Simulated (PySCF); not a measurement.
Gas-phase reaction: H2S + 3 Al ⇌ AlS + 2 AlH

Computed with PySCF and rigid-rotor harmonic-oscillator thermochemistry at 1 bar. Table values come from the NASA 1993 polynomials. After a fit of one offset per element over all species, the range-separated, M06-2X, PBE0/def2-QZVP and CCSD(T)/def2-TZVPP enthalpies, where run, lie to one side of the table for AlS (-48 kJ/mol), AlH (-36 kJ/mol): a fault of the table's entry, another state or a shared error of the levels is possible; this was not checked at source. † marks an energy on the PBE0/def2-TZVP geometry and frequencies; other levels use their own. CCSD(T) freezes the core. 6-31G* has spherical d functions here. Open shells (unrestricted): Al (multiplicity 2, electronic degeneracy 6), AlS (multiplicity 2); the rest are closed-shell singlets. Spin-orbit splitting is ignored; it lowers the true energy and changes the entropy of Al. B3LYP is the form with VWN-RPA correlation. For this reaction the table lies outside the span of B3LYP, CCSD(T), M06-2X, MP2, PBE0, r2SCAN, ωB97M-V, ωB97X-V in their largest bases here; which side is off was not settled. CCSD(T) isn't extrapolated to the basis-set limit; its ΔH°(298 K) is -253.9 kJ in def2-SVP and -259.3 kJ in def2-TZVPP. The harmonic model lacks anharmonicity and excited electronic states, which grow with temperature; levels with a mode under 35 cm⁻¹ are left out. The table's entry may be an old estimate for AlS, AlH (not checked at source).

```
level                ΔH°(298 K), kJ  minus table  ΔG°(2000 K), kJ
-------------------  --------------  -----------  ---------------
table                        -211.3            -            -21.8
B3LYP/6-31G*                 -267.3        -56.0            -75.1
B3LYP/def2-TZVP†             -266.4        -55.1            -73.0
BLYP/def2-TZVP†              -272.1        -60.8            -78.6
CCSD(T)/def2-TZVPP†          -259.3        -48.0            -65.8
HF/6-31G*                    -174.4         36.9             18.2
HF/def2-TZVP†                -162.2         49.1             31.3
r2SCAN/def2-TZVP†            -271.6        -60.3            -78.1
ωB97X-V/def2-TZVP†           -267.6        -56.3            -74.1
```
